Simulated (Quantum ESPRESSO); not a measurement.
```
InRb2TlF6
1.0
    0.00000     4.76250     4.76250
    4.76250     0.00000     4.76250
    4.76250     4.76250     0.00000
Rb Tl In F
2 1 1 6
Direct
  0.75000   0.75000   0.75000
  0.25000   0.25000   0.25000
  0.00000   0.00000   0.00000
  0.50000   0.50000   0.50000
  0.72159   0.27841   0.27841
  0.27841   0.72159   0.72159
  0.27841   0.72159   0.27841
  0.72159   0.27841   0.72159
  0.27841   0.27841   0.72159
  0.72159   0.72159   0.27841
```
The cell comes from the Materials Project (a computed structure). It is Rb2TlInF6 in Fm-3m; whether this form has been observed was not checked. Stability against distortions was not tested.

A lattice sum over point charges, one formal value an element (Rb +1, Tl +1, In +3, F -1), with no Sternheimer factor, costs far less than a self-consistent run. Taken along the main axis of each site's self-consistent tensor, it gives:

| site | V along that axis, point charges (a.u.) |
|---|---|
| F (atoms 5, 6, 7, 8, 9, 10) | 0.080 |

Problem. How do the values of the PAW reconstruction of the field gradient on a scalar-relativistic PBE ground state (a modified build of Quantum ESPRESSO, JTH datasets) compare?

Solution. 
```
site  Vzz, PAW (a.u.)  PAW over point charges
----  ---------------  ----------------------
F               0.838                      10
```
  Cores are frozen. Against all-electron runs on small test molecules, this scheme's |Vzz| missed by −6 to +4 % (−29 % in KF) on F.
